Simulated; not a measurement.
Cartesian coordinates (Å):
```xyz
7

N      1.5341    -0.0212     0.0758
Al    -0.0091    -0.6965     0.6580
N     -1.5348    -0.0308     0.0210
H      2.4408    -0.3331     0.3847
H      1.6321     0.7141    -0.6092
H     -2.4498    -0.3547     0.2904
H     -1.6133     0.7222    -0.6472
```
Charge 0, spin multiplicity 2.

The numbers are results of frozen-core CCSD(T)/cc-pVTZ // B3LYP-D3(BJ)/def2-TZVP, not measurements.

| Quantity | Value |
|---|---|
| HF energy | -353.24590 Ha |
| MP2 correlation energy | -0.49290 Ha |

Q: Estimate the CCSD correlation energy, the (T) correction, the total energy and the T1 diagnostic.

A: 
| Property | Result |
|---|---|
| CCSD correlation energy | -0.51208 Ha |
| (T) correction | -0.01942 Ha |
| CCSD(T) total energy | -353.77740 Ha |
| T1 diagnostic | 0.013 |
